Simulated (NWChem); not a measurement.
# C₂H₂ClFOSi; SMILES FC1=CO[Si@H]1Cl

```xyz
8

F     -1.3604    -2.1941    -0.0628
C     -0.3529    -1.3222    -0.0381
C      0.9443    -1.4635    -0.4278
O      1.6271    -0.2672    -0.1649
Si     0.1780     0.3491     0.5911
Cl    -0.5115     2.0828    -0.2812
H      1.5185    -2.2977    -0.8651
H      0.3630     0.6017     2.0501
```
Atoms are numbered in this order, from 1.

Program: NWChem. Medium grid unless said otherwise, to which SCAN and Minnesota functionals are sensitive. Geometry: optimised at PBE-D3(BJ)/def2-SVP. Total energies of different functionals are on different scales.

| level | energy (Ha) | highest occupied level (eV) | orbital gap (eV) | dipole (D) |
|---|---|---|---|---|
| B3LYP/def2-SVP | -1001.7859 | -6.65 | 5.91 | 0.90 |
| PBE/def2-SVP | -1001.1594 | -5.55 | 4.06 | 0.85 |
| RPBE/def2-SVP | -1001.6750 | -5.49 | 4.09 | 0.85 |
| B3PW91/def2-SVP | -1001.5904 | -6.75 | 5.93 | 0.96 |
| N12/def2-SVP | -1001.6627 | -5.52 | 4.14 | 0.88 |
| LC-wPBE (HJS exchange hole, range parameter 0.4 per bohr)/def2-SVP | -1001.3181 | -9.67 | 11.36 | 1.09 |
| MPW1K/def2-SVP | -1001.7001 | -8.01 | 8.03 | 1.06 |
| LC-BLYP (range parameter 0.33 per bohr)/def2-SVP | -1000.8410 | -9.10 | 10.70 | 0.95 |
| r2SCAN/def2-SVP | -1001.5814 | -5.91 | 4.52 | 0.95 |
